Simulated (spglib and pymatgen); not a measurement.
GdSnGe: a form to analyse

Data:

```cif
data_Gd2Ge2Sn2
_chemical_formula_sum 'Gd2 Sn2 Ge2'
_space_group_name_H-M_alt 'P 1'
_space_group_IT_number 1
_cell_length_a 8.76007
_cell_length_b 8.76007
_cell_length_c 4.04124
_cell_angle_alpha 90.000
_cell_angle_beta 90.000
_cell_angle_gamma 151.822
loop_
_space_group_symop_operation_xyz
  'x, y, z'
loop_
_atom_site_label
_atom_site_type_symbol
_atom_site_fract_x
_atom_site_fract_y
_atom_site_fract_z
_atom_site_occupancy
Gd1 Gd 0.40374 0.59626 0.25000 1
Gd2 Gd 0.59626 0.40374 0.75000 1
Sn1 Sn 0.75832 0.24168 0.25000 1
Sn2 Sn 0.24168 0.75832 0.75000 1
Ge1 Ge 0.04849 0.95151 0.25000 1
Ge2 Ge 0.95151 0.04849 0.75000 1
```

Q: What is the symmetry of this crystal? Give space group, standard cell and sites.

A: Orthorhombic, point group mmm, Pearson symbol oS12; the primitive cell holds 6 atoms. Sites, in one of the equivalent choices of origin:

Space group Cmcm (No. 63); a = 4.2648 Å, b = 16.9931 Å, c = 4.0412 Å, α = 90.00°, β = 90.00°, γ = 90.00°

```tsv
atom	site	symmetry	x	y	z
Gd	4c	m2m	0.0000	0.4037	0.2500
Sn	4c	m2m	0.0000	0.2417	0.7500
Ge	4c	m2m	0.0000	0.0485	0.2500
```

Coordinates from mp-1206580 of the Materials Project (computed, not measured). Worked out with spglib and pymatgen to 0.01 Å.
